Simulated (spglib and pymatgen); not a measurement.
Space group Pnma (No. 62); a = 5.5753 Å, b = 7.7825 Å, c = 5.4793 Å, α = β = γ = 90.00°

```json
[
 {"atom": "Pr", "site": "4c", "symmetry": ".m.", "x": "0.0444", "y": "0.2500", "z": "0.9901"},
 {"atom": "Mn", "site": "4b", "symmetry": "-1", "x": "0.0000", "y": "0.0000", "z": "0.5000"},
 {"atom": "O", "site": "8d", "symmetry": "1", "x": "0.2101", "y": "0.5412", "z": "0.2157"},
 {"atom": "O", "site": "4c", "symmetry": ".m.", "x": "0.4843", "y": "0.2500", "z": "0.0766"}
]
```

Question: List the spots of the zero-order Laue zone for the beam along [111].

Answer: one of each Friedel pair, out to 0.77 1/Å (kinematic intensities, thin crystal, no double diffraction; above 0.5 % of the strongest):

```tsv
hkl	g (1/Å)	d (Å)	I (%)
0 1 -1	0.223	4.480	0.5
1 0 -1	0.256	3.908	8.2
1 -2 1	0.363	2.757	89
2 -1 -1	0.422	2.367	0.8
1 1 -2	0.427	2.345	3.8
2 -2 0	0.441	2.266	29
0 2 -2	0.446	2.240	33
2 0 -2	0.512	1.954	100
2 -3 1	0.557	1.794	1.2
1 -3 2	0.560	1.785	1.8
3 -2 -1	0.624	1.604	23
1 2 -3	0.631	1.585	44
3 -1 -2	0.663	1.509	0.9
0 3 -3	0.670	1.493	0.8
2 -4 2	0.725	1.379	40
3 0 -3	0.768	1.303	1.1
```

The structure is the DFT-relaxed one (GGA, GGA+U or r2SCAN) of Materials Project entry mp-22564. Worked out with spglib and pymatgen to 0.01 Å.
